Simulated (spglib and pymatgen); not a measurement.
The cell below is in an arbitrary setting: basis, origin, orientation and order of atoms are not standard.

```cif
data_Ge6Lu6Ni4
_chemical_formula_sum 'Ge6 Lu6 Ni4'
_space_group_name_H-M_alt 'P 1'
_space_group_IT_number 1
_cell_length_a 13.74572
_cell_length_b 4.11615
_cell_length_c 5.41224
_cell_angle_alpha 112.350
_cell_angle_beta 90.000
_cell_angle_gamma 90.000
loop_
_space_group_symop_operation_xyz
  'x, y, z'
loop_
_atom_site_label
_atom_site_type_symbol
_atom_site_fract_x
_atom_site_fract_y
_atom_site_fract_z
_atom_site_occupancy
Ge1 Ge 0.16230 0.20560 0.22810 1
Ge2 Ge 0.45066 0.16651 0.14992 1
Ge3 Ge 0.23902 0.44936 0.71562 1
Ge4 Ge 0.73902 0.20560 0.22810 1
Ge5 Ge 0.95066 0.48845 0.79380 1
Ge6 Ge 0.66230 0.44936 0.71562 1
Lu1 Lu 0.30928 0.73933 0.29556 1
Lu2 Lu 0.95066 0.19177 0.20044 1
Lu3 Lu 0.80928 0.91563 0.64816 1
Lu4 Lu 0.59204 0.73933 0.29556 1
Lu5 Lu 0.45066 0.46319 0.74328 1
Lu6 Lu 0.09204 0.91563 0.64816 1
Ni1 Ni 0.59976 0.02819 0.87328 1
Ni2 Ni 0.09976 0.62677 0.07044 1
Ni3 Ni 0.30156 0.02819 0.87328 1
Ni4 Ni 0.80156 0.62677 0.07044 1
```

Q: What is the symmetry of this crystal? Give space group, standard cell and sites.

A: Orthorhombic, point group mmm, Pearson symbol oS32; the primitive cell holds 16 atoms. Sites, in one of the equivalent choices of origin:

Space group Cmcm (No. 63); a = 4.116 Å, b = 10.011 Å, c = 13.746 Å, α = β = γ = 90.00°

```csv
atom,site,symmetry,x,y,z
Lu,8f,m..,0.0000,0.4118,0.1086
Lu,4c,m2m,0.0000,0.1357,0.2500
Ni,8f,m..,0.0000,0.7007,0.1009
Ge,8f,m..,0.0000,0.1219,0.0384
Ge,4c,m2m,0.0000,0.1610,0.7500
```

The structure is the DFT-relaxed one (GGA, GGA+U or r2SCAN) of Materials Project entry mp-29779. (spglib and pymatgen; tolerance 0.01 Å.)
